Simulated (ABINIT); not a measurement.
Worked example: self-consistent single point of BAs (Imm2, 2 atoms in the cell) in ABINIT.

Level of theory: PBE, PAW (JTH v2.0 PBE PAW) (plane waves; ABINIT).

The change in words: 1 x 1 x 1 supercell, one B atom moved by 0.02 angstrom along z. Reference geometry:
```xyz
2
Lattice="0.0000 2.3828 2.3828 2.3828 0.0000 2.3828 2.3828 2.3828 0.0000" Properties=species:S:1:pos:R:3 pbc="T T T"
B      0.0000     0.0000     0.0000
As     1.1914     1.1914     1.1914
```

Reference input (self-consistent single point, DFT, PBE, plane waves, PAW (JTH v2.0 PBE PAW)): pseudos = [B.GGA_PBE-JTH.xml, As.GGA_PBE-JTH.xml]; ecut = 544 eV; pawecutdg = 1088 eV; occopt = 3; tsmear = 0.00073499 Ha; ngkpt = 7 7 7; nshiftk = 1; shiftk = 0 0 0; potentials = JTH v2.0 PBE PAW; nband = 14; kptopt = 1; nstep = 60. This run's input differs from it in these lines:

```diff
@@ -6,3 +6,3 @@
         -0.0000000000    4.5028961015    4.5028961015
-         4.5028961015    0.0000000000    4.5028961015
+         4.5028961015   -0.0000000000    4.5028961015
          4.5028961015    4.5028961015   -0.0000000000
@@ -13,3 +13,3 @@
 xcart
-         0.0000000000    0.0000000000    0.0000000000
+         2.3828300000    2.3828300000    0.0200014750
          1.1914150000    1.1914150000    1.1914150000
```

Output (repeated stretches shortened):

```
--- !BeginCycle
solver: {iscf: 17, nstep: 60, nline: 4, wfoptalg: 10, }
tolerances: {tolvrs: 1.00E-11, }
...

     iter   Etot(hartree)      deltaE(h)  residm     nres2
 ETOT  1  -115.54708130125    -1.155E+02 4.796E+01 7.182E+00
 ETOT  2  -116.74223942545    -1.195E+00 5.315E-02 3.114E+00
 ETOT  3  -116.73453743912     7.702E-03 2.153E-02 9.981E-01
 ETOT  4  -116.73223796818     2.299E-03 4.533E-03 3.197E-02
 ETOT  5  -116.73222803134     9.937E-06 8.649E-04 6.468E-03
   [... 7 lines left out ...]
 ETOT 13  -116.73226213653    -2.526E-10 9.189E-05 3.720E-09
 ETOT 14  -116.73226213660    -6.931E-11 3.110E-05 4.373E-10
 ETOT 15  -116.73226213665    -4.803E-11 9.467E-05 3.376E-11
 ETOT 16  -116.73226213668    -3.159E-11 3.152E-05 3.076E-13
 At SCF step   16       nres2   =  3.08E-13 < tolvrs=  1.00E-11 =>converged.

 Cartesian components of stress tensor (hartree/bohr^3)
  sigma(1 1)= -1.32468942E-04  sigma(3 2)=  0.00000000E+00
  sigma(2 2)= -1.32468942E-04  sigma(3 1)=  0.00000000E+00
  sigma(3 3)= -1.31195418E-04  sigma(2 1)= -3.10049070E-05

 ----iterations are completed or convergence reached----

 reduced coordinates (array xred) for    2 atoms
       0.004197000014      0.004197000014      0.995803004366
       0.250000001095      0.250000001095      0.250000003285
 cartesian forces (eV/Angstrom) at end:
    1      0.00000000000000    -0.00000000000000    -0.33854883111820
    2     -0.00000000000000     0.00000000000000     0.33854883111820
 frms,max,avg= 1.9546126E-01 3.3854883E-01   0.000E+00  0.000E+00  9.955E-06 e/A
   [... lines left out ...]
 Fermi (or HOMO) energy (eV) =   7.78199   Average Vxc (eV)= -10.46555
   [... lines left out ...]
'-kT*entropy'       : -3.22715842798258E-15
total_energy        : -1.16732262123063E+02
total_energy_eV     : -3.17644639347680E+03
...

-Cartesian components of stress tensor (GPa)         [Pressure=  3.8849E+00 GPa]
- sigma(1 1)= -3.89737017E+00  sigma(3 2)=  0.00000000E+00
- sigma(2 2)= -3.89737017E+00  sigma(3 1)=  0.00000000E+00
- sigma(3 3)= -3.85990182E+00  sigma(2 1)= -9.12195703E-01

 Calculation completed.
```

The run converged in 16 iterations. 

The starting cell has typed, rounded lattice constants, without a prior relaxation at this level. Its lattice was rescaled by up to half a per cent. For this run, on top of that: 1 x 1 x 1 supercell, one B atom moved by 0.02 angstrom along z. With a pressure of about 4 GPa the cell is away from its equilibrium volume at this level.

These are the values that this program gave, and no reference: the one-centre exchange-correlation terms come from a truncated expansion.

Cost on one core of a shared machine: roughly 40 s.
